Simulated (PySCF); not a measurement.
Gas-phase reaction: 6 InCl2 + F2 ⇌ 4 InCl3 + 2 InF

Method: PySCF energies (xtb for GFN2) plus ideal-gas RRHO corrections (1 bar). † marks an energy on the PBE0/def2-TZVP geometry and frequencies; other levels use their own. MP2 and CCSD(T) freeze the core. Open shells (unrestricted): InCl2 (multiplicity 2); the rest are closed-shell singlets. GFN2 has no spin-polarisation term. B3LYP is the form with VWN-RPA correlation. In: scalar-relativistic def2 core potential, no spin-orbit coupling. InCl2: computed as isolated molecules; such fragments, hydroxides, amides, oligomers or adducts are transient or little studied in the gas. MP2 isn't extrapolated to the basis-set limit; its ΔH°(298 K) is -1119.8 kJ in def2-SVP and -1179.9 kJ in def2-TZVPP. CCSD(T) isn't extrapolated to the basis-set limit; its ΔH°(298 K) is -1089.6 kJ in def2-SVP and -1113.9 kJ in def2-TZVPP. The harmonic model lacks anharmonicity and excited electronic states, which grow with temperature; levels with a mode under 35 cm⁻¹ are left out. Soft modes under 120 cm⁻¹ make the harmonic entropy rough for InCl2, InCl3.

ΔH° and ΔS° at 298 K: B3LYP/def2-TZVP† -1023 kJ, -250 J/K; CCSD(T)/def2-SVP† -1090 kJ, -250 J/K; GFN2-xTB -985 kJ, -256 J/K; M06-2X/def2-TZVP† -1055 kJ, -250 J/K; MP2/def2-SVP† -1120 kJ, -250 J/K; MP2/def2-TZVPP† -1180 kJ, -250 J/K.

### Question
With the heat capacities included, give log10 K (1 bar) at 800, 1400, 1600, 1800, 2000 K from B3LYP/def2-TZVP†, CCSD(T)/def2-SVP†, GFN2-xTB, M06-2X/def2-TZVP†, MP2/def2-SVP†, MP2/def2-TZVPP†.

### Answer
| T (K) | B3LYP/def2-TZVP† | CCSD(T)/def2-SVP† | GFN2-xTB | M06-2X/def2-TZVP† | MP2/def2-SVP† | MP2/def2-TZVPP† |
|---|---|---|---|---|---|---|
| 800 | 54.1 | 58.4 | 51.3 | 56.2 | 60.4 | 64.3 |
| 1400 | 25.9 | 28.4 | 24.1 | 27.1 | 29.5 | 31.7 |
| 1600 | 21.2 | 23.4 | 19.6 | 22.3 | 24.4 | 26.3 |
| 1800 | 17.6 | 19.5 | 16.2 | 18.6 | 20.4 | 22.2 |
| 2000 | 14.7 | 16.5 | 13.4 | 15.6 | 17.3 | 18.8 |
